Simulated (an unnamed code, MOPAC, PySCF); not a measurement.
Isomers of C4H8O: 1 is CCC(C)=O, 2 is C1CCOC1; one conformer of each (the lowest of an xTB search), B3LYP-D3(BJ)/def2-TZVP minima.
Isomer 1 (charge 0, multiplicity 1):
```xyz
13

C      1.920    -0.117    -0.009
C      0.524     0.483    -0.073
C     -0.593    -0.542     0.013
C     -2.003     0.007     0.053
O     -0.372    -1.730     0.053
H      2.678     0.663    -0.086
H      2.071    -0.654     0.928
H      2.073    -0.831    -0.818
H      0.368     1.216     0.726
H      0.378     1.043    -1.003
H     -2.159     0.548     0.990
H     -2.166     0.721    -0.758
H     -2.721    -0.807    -0.016
```
Isomer 2 (charge 0, multiplicity 1):
| atom | x (Å) | y (Å) | z (Å) |
|---|---|---|---|
| C | -0.9711 | 0.5198 | -0.1328 |
| C | 0.5113 | 0.9635 | -0.2059 |
| C | 1.2874 | -0.3337 | 0.0710 |
| O | 0.4050 | -1.3908 | -0.2843 |
| C | -0.8809 | -0.9853 | 0.1679 |
| H | -1.4725 | 0.6941 | -1.0842 |
| H | -1.5291 | 1.0510 | 0.6381 |
| H | 0.7523 | 1.7402 | 0.5196 |
| H | 0.7486 | 1.3500 | -1.1966 |
| H | 2.1952 | -0.4417 | -0.5209 |
| H | 1.5515 | -0.4089 | 1.1351 |
| H | -1.6243 | -1.5863 | -0.3538 |
| H | -0.9735 | -1.1721 | 1.2468 |

No zero-point or thermal terms.

Rows in 6-31G* carry no dispersion term and start afresh at each structure (6-31G* with six Cartesian d functions). MP2/6-31G* freezes PySCF's default core. The state reached by PM7 isn't checked; PM7 holds dispersion and hydrogen-bond terms.

Run with the unnamed code (Gaussian basis) for Hartree–Fock, density functionals and correlated methods; MOPAC for PM7 (differences of heats of formation); PySCF for 6-31G* rows. Each number belongs to the level named beside it.

Task: What is the computed electronic energy of isomer 2 less that of isomer 1 (BHLYP/def2-TZVPP)?

Result: 12.6 kcal/mol

Task: What is the computed electronic energy of isomer 2 less that of isomer 1 (MP2/6-31G*)?

Result: 13.0 kcal/mol

Task: What electronic energy of isomer 2 less that of isomer 1 does PM7 give?

Result: 11.4 kcal/mol

The unnamed code is a program for electronic structure.
